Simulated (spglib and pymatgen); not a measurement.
Space group Cmme (No. 67); a = 3.6907 Å, b = 4.7864 Å, c = 4.8042 Å, α = 90.00°, β = 90.00°, γ = 90.00°

| atom | site | symmetry | x | y | z |
|---|---|---|---|---|---|
| Nb | 4g | mm2 | 0.0000 | 0.2500 | 0.2688 |
| H | 4a | 222 | 0.2500 | 0.0000 | 0.0000 |

Task: Do the factor-group analysis of the Γ-point phonons.

Result: Point group mmm, 4 atoms in the primitive cell, 12 modes. Γ = Ag + B1g + 2B2g + 2B3g + 2B1u + 2B2u + 2B3u. Acoustic: B1u + B2u + B3u. IR active: B1u + B2u + B3u. Raman active: Ag + B1g + 2B2g + 2B3g. Silent: none. (Labels as in phonopy's character tables, standard setting.)

Structure: Materials Project mp-1206371, relaxed with DFT. Analysis: spglib and pymatgen, 0.01 Å.
